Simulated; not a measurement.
**Habitual settings against a tight run: CsCaCl₃ (P1, 5 atoms in the cell)**

Self-consistent single point.

```yaml
crystal:
  lattice:
    - [5.46191, 0.00000, 0.00000]
    - [-0.00226, 5.46204, 0.00000]
    - [-0.00298, -0.00245, 5.46446]
  atoms:
    - { symbol: Cs, position: [0.99894, 0.99687, 0.01073] }
    - { symbol: Ca, position: [0.50548, 0.52593, 0.48989] }
    - { symbol: Cl, position: [0.99072, 0.50377, 0.48995] }
    - { symbol: Cl, position: [0.50861, 0.00590, 0.50120] }
    - { symbol: Cl, position: [0.49628, 0.52753, 0.99823] }
```

Method: LDA (PW92), default PAW files made with PBE (plane waves).

Base settings: basis.ecutwfc = 420 eV; kpoints.mp_grid.grid = 4 4 4; hamiltonian.xc = lda; hamiltonian.pseudopotentials = {kind: paw} (the program's default PAW files); scf.occupations.method = fixed.

Tight run (finer mesh or higher cutoff; not a proven limit): basis.ecutwfc: 420 eV → 590 eV; kpoints.mp_grid.grid: 4 4 4 → 6 6 6; scf.convergence.dr2_threshold: default (1e-07 eV) → 1e-09 eV. It gave top of the valence band (on the code's own zero) 1.56 eV; gap on the k-point mesh 4.91 eV; pressure -2.77 GPa; largest force (vector length) 0.466 eV/Å.

Quick runs, as changes from the base:
- A: the base itself
- B: basis.ecutwfc: 420 eV → 295 eV; scf.occupations.method: fixed → methfessel_paxton; scf.occupations.width: default → 0.136 eV
- C: basis.ecutwfc: 420 eV → 250 eV; kpoints.mp_grid.grid: 4 4 4 → 1 1 1
- D: basis.ecutwfc: 420 eV → 335 eV; kpoints.mp_grid.grid: 4 4 4 → 6 6 6
- E: kpoints.mp_grid.grid: 4 4 4 → 2 2 2; hamiltonian.xc: lda → b3lyp [B3LYP]
- F: kpoints.mp_grid.grid: 4 4 4 → 3 3 3; hamiltonian.xc: lda → hse06 [HSE06]

Dashes: energy of E, F, another energy zero; count of E, F, another kind of functional, whose work the count does not hold.

Gaps are read on each run's own mesh, which may miss the band edges.

† marks runs with another functional, U, potentials or spin treatment: their distance from the tight run is not a convergence error alone.

The count of work is k-points × plane waves × bands × iterations; it is no time. 

Pressures in the table are the program's without its Pulay estimate, at a fixed set of plane waves; the tight run's value above holds the estimate.

The starting cell comes from a database of computed structures (which also holds hypothetical and non-ambient phases and stackings), without a prior relaxation at this level. Its atoms were displaced at random from the sites of space group no. 1.

| run | energy less tight (meV/atom) | pressure less tight (GPa) | largest miss in a force vector (eV/Å) | gap on the mesh less tight (eV) | count of work / tight |
|---|---|---|---|---|---|
| A | 0.3 | 0.00 | 0.000 | 0.000 | 0.14 |
| B | 18.6 | -0.71 | 0.006 | -0.001 | 0.098 |
| C | 902.9 | 4.39 | 0.805 | -0.119 | 0.0024 |
| D | 3.4 | -0.16 | 0.000 | 0.000 | 0.32 |
| E† | – | 3.74 | 0.132 | 2.065 | – |
| F† | – | 2.72 | 0.105 | 1.881 | – |

Among the runs at the tight run's level, the energy misses run from 0.3 to 902.9 meV/atom.

Left out of this page: 1 run of the series outside the window shown, repeating another row's setting, or not comparable.

Keys are those of the program.
